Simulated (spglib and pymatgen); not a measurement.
Mn3B4Mo3: a form to analyse

Space group Amm2 (No. 38); a = 3.135 Å, b = 8.137 Å, c = 8.122 Å, α = 90.00°, β = 90.00°, γ = 90.00°

| atom | site | symmetry | x | y | z |
|---|---|---|---|---|---|
| Mn | 4d | m.. | 0.0000 | 0.2529 | 0.2488 |
| Mn | 2b | mm2 | 0.5000 | 0.5000 | 0.1749 |
| B | 2a | mm2 | 0.0000 | 0.0000 | 0.1103 |
| B | 2a | mm2 | 0.0000 | 0.0000 | 0.8815 |
| B | 4d | m.. | 0.0000 | 0.3892 | 0.0066 |
| Mo | 2b | mm2 | 0.5000 | 0.5000 | 0.8240 |
| Mo | 4e | m.. | 0.5000 | 0.3220 | 0.4992 |

Question: Which reflections appear in the electron diffraction pattern down [011]?

Answer: one of each Friedel pair, out to 0.96 1/Å (kinematic intensities, thin crystal, no double diffraction; above 0.5 % of the strongest):

```csv
hkl,g (1/Å),d (Å),I (%)
0 1 -1,0.174,5.748,0.8
100,0.319,3.135,14
0 2 -2,0.348,2.874,4.7
1 1 -1,0.363,2.752,1.0
1 -1 1,0.363,2.752,1.0
1 2 -2,0.472,2.119,74
1 -2 2,0.472,2.119,74
0 3 -3,0.522,1.916,0.5
200,0.638,1.568,100
0 4 -4,0.696,1.437,0.5
2 2 -2,0.727,1.376,1.3
2 -2 2,0.727,1.376,1.3
1 4 -4,0.765,1.306,5.2
1 -4 4,0.765,1.306,5.2
300,0.957,1.045,2.7
```

Coordinates from mp-1221842 of the Materials Project (computed, not measured). Analysis: spglib and pymatgen, 0.01 Å.
